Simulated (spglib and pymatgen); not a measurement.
An unreduced description of a crystal follows.

```xyz
20
Lattice="-8.3786 3.3502 -1.3037 -2.0918 -4.0805 2.9571 -2.3747 3.4790 3.1210" Properties=species:S:1:pos:R:3 pbc="T T T"
Cr    -5.1402    -2.1823     2.5625
Cr    -8.2836     1.5331     0.4321
Cr   -10.5168     1.2323     3.4712
Cr    -5.2816     1.5975     2.6445
O     -5.6771    -0.3520     2.6947
O     -8.4067     3.4714    -0.0003
O     -6.9313     1.9535     1.7288
O     -3.6319     1.2414     3.5601
O     -3.8876    -1.9564     4.0002
O    -10.5351     3.0737     3.9855
O     -8.7674     1.0708     4.2458
O     -4.4265     1.3884     0.9471
O     -4.8862     3.5470     2.5942
O     -6.1367     1.8065     4.3418
O     -9.2846     4.8142     2.2380
O     -9.6573     1.7310     1.7472
Yb    -8.1180     3.1180     3.3051
Yb    -2.4453     0.0769     1.9838
Yb    -7.9168    -0.7493     3.1447
Yb    -4.7382    -0.1363     5.1014
```

Q: Reduce this cell to its standard setting and name the space group.

A: Orthorhombic, point group mmm, Pearson symbol oP20; the primitive cell holds 20 atoms. Sites, in one of the equivalent choices of origin:

Space group Pnma (No. 62); a = 5.4563 Å, b = 7.4593 Å, c = 5.2425 Å, α = 90.00°, β = 90.00°, γ = 90.00°

| atom | site | symmetry | x | y | z |
|---|---|---|---|---|---|
| Yb | 4c | .m. | 0.4435 | 0.2500 | 0.0126 |
| Cr | 4a | -1 | 0.0000 | 0.0000 | 0.0000 |
| O | 8d | 1 | 0.2000 | 0.0432 | 0.2931 |
| O | 4c | .m. | 0.0238 | 0.2500 | 0.9164 |

The structure is the DFT-relaxed one (GGA, GGA+U or r2SCAN) of Materials Project entry mp-1207582. Worked out with spglib and pymatgen to 0.01 Å.
